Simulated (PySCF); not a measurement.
Gas-phase reaction: 2 CH₂NH + C₆H₆ + 2 N ⇌ 4 CH₃CN

Method: PySCF energies (xtb for GFN2) plus ideal-gas RRHO corrections (1 bar). † marks an energy on the PBE0/def2-TZVP geometry and frequencies; other levels use their own. CCSD(T) freezes the core. 6-31G* has spherical d functions here. Open shells (unrestricted): N (multiplicity 4); the rest are closed-shell singlets. GFN2 has no spin-polarisation term. CH₂NH: computed as isolated molecules; such fragments, hydroxides, amides, oligomers or adducts are transient or little studied in the gas. CCSD(T) isn't extrapolated to the basis-set limit.

PBE/def2-SVP gives ΔH°(298 K) = -943 kJ.

### Question
What do GFN2-xTB, CCSD(T)/def2-SVP†, HF/6-31G* give?

### Answer
GFN2-xTB: -1544 kJ; CCSD(T)/def2-SVP†: -832 kJ; HF/6-31G*: -465 kJ. For scale, ΔH°(298 K) is -943 kJ at this level, -913 kJ at ωB97M-V/def2-TZVP†, and runs from -1544 to -465 kJ over the 18 levels computed († marks an energy on the PBE0/def2-TZVP geometry).
